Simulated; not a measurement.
A self-consistent single point of NbCl4 (C2/m, 10 atoms in the cell) with the unnamed code.

Method of the run: HSE06, PAW files at level accurate made with PBE (plane waves; the unnamed code).

```
NbCl4
1.0
    6.10878    -3.43106     0.00000
    6.10878     3.43106     0.00000
   -5.52278     0.00000     6.31624
Nb Cl
2 8
Direct
  0.21920   0.78080   0.00000
  0.78080   0.21920   0.00000
  0.31875   0.31875   0.84492
  0.68125   0.68125   0.15508
  0.20832   0.20832   0.17800
  0.79168   0.79168   0.82200
  0.77943   0.26797   0.29720
  0.22057   0.73203   0.70280
  0.73203   0.22057   0.70280
  0.26797   0.77943   0.29720
```

Reference input (self-consistent single point, DFT, HSE06, plane waves, default PAW files made with PBE): basis.ecutwfc = 420 eV; kpoints.mp_grid.grid = 2 2 2; hamiltonian.xc = hse06; hamiltonian.pseudopotentials = {kind: paw} (the program's default PAW files); scf.occupations.method = fixed. This run's input differs from it in these lines:

Input for the unnamed code:
```diff
@@ -17,4 +17,2 @@
     - { symbol: Cl, position: [0.267970, 0.779430, 0.297200] }
-basis:
-  ecutwfc: 420.0
 kpoints:
@@ -23,3 +21,3 @@
   xc: hse06
-  pseudopotentials: { kind: paw }
+  pseudopotentials: { kind: paw, level: accurate }
 scf:
```

Output, abridged:

```
   [... inner SCF lines left out ...]
SCF 1 stopped early in 11 iterations: F = -17771.173674 eV  dr2 = 2.49e-5
Functional: x = pbe(κ = 0.804, μ = 0.2195149727645171) + 0.25 (exact − pbe) at short range (hse, ω = 0.20786987370883472 Å⁻¹), c = pbe(β = 0.06672455060314922); HSE06 as pw.x's `hse` composes it (authors' and Libxc's form: `xc: wpbeh`)
Exchange kernel: α = 0.2500, screened, ω = 0.2079 Å⁻¹, Wigner–Seitz truncation, v(0) = 1006.4739 eV·Å³, q-mesh 2×2×2, nearest image of the exchange supercell L = 13.72 Å, pair-density grid 36×36×45, without the augmentation charges, whose exchange [...]
SCF 2 stopped early in 7 iterations: F = -17780.895861 eV  dr2 = 4.73e-6
hybrid outer 1: dexx = +3.123e-2 eV, tail = 1.10e-5 eV
Exchange kernel: α = 0.2500, screened, ω = 0.2079 Å⁻¹, Wigner–Seitz truncation, v(0) = 1006.4739 eV·Å³, q-mesh 2×2×2, nearest image of the exchange supercell L = 13.72 Å, pair-density grid 36×36×45, without the augmentation charges, whose exchange [...]
SCF 3 converged in 5 iterations: F = -17780.895638 eV  dr2 = 6.14e-9
hybrid outer 2: dexx = +5.626e-7 eV, tail = 1.33e-8 eV, Δε = 1.26e-3 eV (about 4.34e-5 eV left of the loop's levels), ΔF = 5.47e-3 eV/Å (tail 4.50e-4)
hybrid SCF converged: 2 outer / 12 inner (+11 warm-up), last move |dexx| = 5.63e-7 eV, tail = 1.33e-8 eV
Stability not checked (fock_operator)
Free energy (F): -17780.895638 eV
Frozen-core exchange: fock
Internal energy: -17780.895638 eV  (E = F + TS)
E sigma→0 (E₀):  -17780.895638 eV
Fermi energy:    2.783115 eV
--- Forces (eV/Å), atoms counted from 1 ---
  atom   1  Nb     0.00000000     0.11910707     0.00000000
  atom   2  Nb     0.00000000    -0.11910707     0.00000000
  atom   3  Cl     0.26054954     0.00000000     0.18446604
  atom   4  Cl    -0.26054954     0.00000000    -0.18446604
   [... lines left out ...]
  atom  10  Cl     0.30152429     0.03733367    -0.40761059
--- Stress (GPa, compression-positive) ---
       -1.323514       0.000000       0.512479
        0.000000      -1.313702       0.000000
        0.512479       0.000000      -1.655714
  P = ⅓ Tr σ = -1.4310 GPa (-14.310 kbar)
  The stress holds the Pulay correction. Without it, at fixed plane waves, as pw.x and ABINIT print it: P = -1.4330 GPa
```

The run converged, with 23 iterations in all over 3 SCF loops. Against the reference run the pressure stays at -1.43 GPa, the largest force hardly changes (0.507 to 0.508 eV/Å) and the gap on the mesh moves little (2.073 to 2.074 eV). The full log also holds: “WARN basis.ecutwfc = 900 eV, the default”. The full log also holds: “WARN: iter 2: σ=0 fill of 41 bands saw a band overlap (occupied 8.7511 eV > unoccupied 8.3012 eV) — on an unconverged iterate often a transient of an (band_overlap_at_count)”.

The starting cell comes from a database of computed structures (which also holds hypothetical and non-ambient phases and stackings), without a prior relaxation at this level. The unnamed code's pressure includes its estimate of the finite-basis (Pulay) stress.

Cost on one core of a shared machine: roughly 20 min.
